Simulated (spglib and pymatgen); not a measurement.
Space group Pm-3m (No. 221); a = 2.992 Å, b = 2.992 Å, c = 2.992 Å, α = 90.00°, β = 90.00°, γ = 90.00°

```csv
atom,site,symmetry,x,y,z
Fe,1a,m-3m,0.0000,0.0000,0.0000
Rh,1b,m-3m,0.5000,0.5000,0.5000
```

**Question.** Which lines does a powder of this crystal give with Cu Kα radiation (λ = 1.54184 Å)?

**Answer.** Simulated powder pattern, Cu Kα, λ = 1.54184 Å (kinematic, ideal powder, no thermal factors, no anomalous dispersion; the 30 strongest lines at most, above 1 %, up to 2θ = 90°):

| 2θ (°) | d (Å) | I/Imax (%) | hkl |
|---|---|---|---|
| 29.86 | 2.992 | 11 | (100) |
| 42.74 | 2.116 | 100 | (110) |
| 53.01 | 1.727 | 2.9 | (111) |
| 62.04 | 1.496 | 15 | (200) |
| 70.36 | 1.338 | 3.9 | (210) |
| 78.27 | 1.222 | 30 | (211) |

The structure is the DFT-relaxed one (GGA, GGA+U or r2SCAN) of Materials Project entry mp-1918. Worked out with spglib and pymatgen to 0.01 Å.
